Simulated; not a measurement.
Worked example: self-consistent single point of ZnTe (Imm2, 2 atoms in the cell) in the unnamed code.

Level of theory: PBE (plane waves, PAW; the unnamed code).

The change in words: 1 x 1 x 1 supercell, one Zn atom moved by 0.02 angstrom along z. Reference geometry:
```xyz
2
Lattice="0.0000 3.0408 3.0408 3.0408 0.0000 3.0408 3.0408 3.0408 0.0000" Properties=species:S:1:pos:R:3 pbc="T T T"
Zn     0.0000     0.0000     0.0000
Te     1.5204     1.5204     1.5204
```

Reference input (self-consistent single point, DFT, PBE, plane waves, default PAW files): basis.ecutwfc = 420 eV; kpoints.mp_grid.grid = 7 7 7; hamiltonian.xc = pbe; hamiltonian.pseudopotentials = {kind: paw} (the program's default PAW files); scf.occupations.method = fermi_dirac; scf.occupations.width = 0.05 eV. This run's input differs from it in these lines:

```diff
@@ -6,3 +6,3 @@
   atoms:
-    - { symbol: Zn, position: [0.000000, 0.000000, 0.000000] }
+    - { symbol: Zn, position: [0.003289, 0.003289, -0.003289] }
     - { symbol: Te, position: [0.250000, 0.250000, 0.250000] }
```

The program printed (abridged):

```
SCF iter   1: F=—  HF=-10299.903307 eV  |F-HF|=—  |Δ(HF+E_count)|=         —  Δρ=8.87e-4  dr2=7.14e-4  ethr=1.77e-3  ⟨swp⟩=5.9  Hψ=6368  notcnv=0
all-band conjugate gradients solve this SCF's bands
preconditioner: auto → none
SCF iter   2: F=—  HF=-10299.902610 eV  |F-HF|=—  |Δ(HF+E_count)|=   6.97e-4  Δρ=5.34e-4  dr2=1.31e-4  ethr=2.55e-6  ⟨swp⟩=2.0  Hψ=2566  notcnv=0
SCF iter   3: F=—  HF=-10299.902641 eV  |F-HF|=—  |Δ(HF+E_count)|=   3.12e-5  Δρ=3.27e-4  dr2=3.44e-5  ethr=4.68e-7  ⟨swp⟩=2.0  Hψ=1728  notcnv=0
SCF iter   4: F=—  HF=-10299.902638 eV  |F-HF|=—  |Δ(HF+E_count)|=   3.39e-6  Δρ=7.48e-5  dr2=2.77e-6  ethr=1.23e-7  ⟨swp⟩=2.0  Hψ=1664  notcnv=0
SCF iter   5: F=—  HF=-10299.902640 eV  |F-HF|=—  |Δ(HF+E_count)|=   2.39e-6  Δρ=3.34e-5  dr2=5.94e-7  ethr=9.89e-9  ⟨swp⟩=2.0  Hψ=2048  notcnv=0
SCF iter   6: F=-10299.902641 eV  HF=-10299.902641 eV  |F-HF|=7.55e-8  |Δ(HF+E_count)|=   7.54e-7  Δρ=1.30e-5  dr2=8.85e-8  ethr=3.57e-10  ⟨swp⟩=3.1  Hψ=4675  notcnv=0
SCF 1 converged in 6 iterations: F = -10299.902641 eV  dr2 = 8.85e-8
Free energy (F): -10299.902641 eV
Internal energy: -10299.902641 eV  (E = F + TS)
E sigma→0 (E₀):  -10299.902641 eV
Entropy (-TS):   -0.000000 eV (-0.000 meV/atom)
Fermi energy:    7.815204 eV
--- Forces (eV/Å), atoms counted from 1 ---
  atom   1  Zn     0.00000000    -0.00000000    -0.10592011
  atom   2  Te    -0.00000000    -0.00000000     0.10592615
--- Stress (GPa, compression-positive) ---
        2.328285       0.327483       0.000000
        0.327483       2.328285       0.000000
        0.000000       0.000000       2.320573
  P = ⅓ Tr σ = 2.3257 GPa (23.257 kbar)
  The stress holds the Pulay correction. Without it, at fixed plane waves, as pw.x and ABINIT print it: P = 2.2753 GPa
```

The run converged in 6 iterations. Against the reference run the free energy is nearly the same (within 1 meV/atom), the pressure hardly changes (2.32 to 2.33 GPa), the largest force goes from 0.000 to 0.106 eV/Å and the gap on the mesh goes from 1.297 to 1.271 eV.

The starting cell has typed, rounded lattice constants, without a prior relaxation at this level. Its lattice was rescaled by up to half a per cent. For this run, on top of that: 1 x 1 x 1 supercell, one Zn atom moved by 0.02 angstrom along z. Spin-orbit coupling is off. The unnamed code's pressure includes its estimate of the finite-basis (Pulay) stress.

Keys are those of the unnamed code.
